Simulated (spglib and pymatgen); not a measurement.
# Ce(As$_{3}$Ru)$_{4}$: one structure

This cell was written in a non-standard basis with a shifted origin.

```
Ce(As3Ru)4
1.0
   -4.26540     4.26540    -4.26540
   -8.53079     0.00000     8.53079
    0.00000     8.53079    -8.53079
As Ce Ru
12 1 4
Direct
  0.71603   0.55642   0.84545
  0.11823   0.35723   0.79571
  0.11059   0.05833   0.79953
  0.51279   0.85914   0.74979
  0.71603   0.05833   0.49681
  0.11059   0.85914   0.45089
  0.11823   0.55642   0.14435
  0.51279   0.00859   0.24788
  0.11059   0.70969   0.65008
  0.51279   0.35723   0.09843
  0.11823   0.70587   0.94516
  0.71603   0.40697   0.34736
  0.11441   0.20778   0.29762
  0.61441   0.20778   0.29762
  0.61441   0.70778   0.79762
  0.61441   0.70778   0.29762
  0.61441   0.20778   0.79762
```

### Question
Find the space group, the conventional cell and the occupied Wyckoff positions.

### Answer
Cubic, point group m-3, Pearson symbol cI34; the primitive cell holds 17 atoms. Sites, in one of the equivalent choices of origin:

Space group Im-3 (No. 204); a = b = c = 8.5308 Å, α = β = γ = 90.00°

| atom | site | symmetry | x | y | z |
|---|---|---|---|---|---|
| Ce | 2a | m-3. | 0.0000 | 0.0000 | 0.0000 |
| As | 24g | m.. | 0.0000 | 0.1494 | 0.3486 |
| Ru | 8c | .-3. | 0.2500 | 0.2500 | 0.2500 |

Structure: Materials Project mp-1021508, relaxed with DFT. Worked out with spglib and pymatgen to 0.01 Å.
